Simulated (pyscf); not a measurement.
Single points on ωB97X-D3(BJ)/def2-SVP structures (PySCF, gas phase). Correlated levels are frozen-core, on RHF or UHF. ΔMP2 is the change of the MP2 total energy from the triple- to the quadruple-zeta basis.

SMILES: [AlH2][PH2]
```xyz
6

Al    -0.0011    -0.6974     0.6124
P      1.4906     0.7534    -0.3949
H     -0.4190    -0.4548     2.1230
H     -0.6633    -1.8537    -0.2477
H      2.2004    -0.2547    -1.1073
H      2.3862     0.8124     0.7107
```

Problem. List the bond dissociation enthalpies at 298 K of `[AlH2][PH2]` from CCSD(T)/def2-TZVPP + ΔMP2(QZVPP), from the weakest bond up.

Solution. Al–P to AlH₂• + PH₂•: 3.08 eV; H–P to H₂Al–PH• + H•: 3.59 eV; Al–H to [HAl–PH₂]• + H•: 3.61 eV. Ring and multiple bonds, and those that leave no two simple radicals, are not listed. The radicals are drawn with the spin at the cut bond; how far it spreads was not checked. Other isomers of [HAl–PH₂]•, H₂Al–PH• were not searched in full and may lie lower. The CCSD(T) − MP2 part came from the unnamed code, without density fitting, on the same reference.
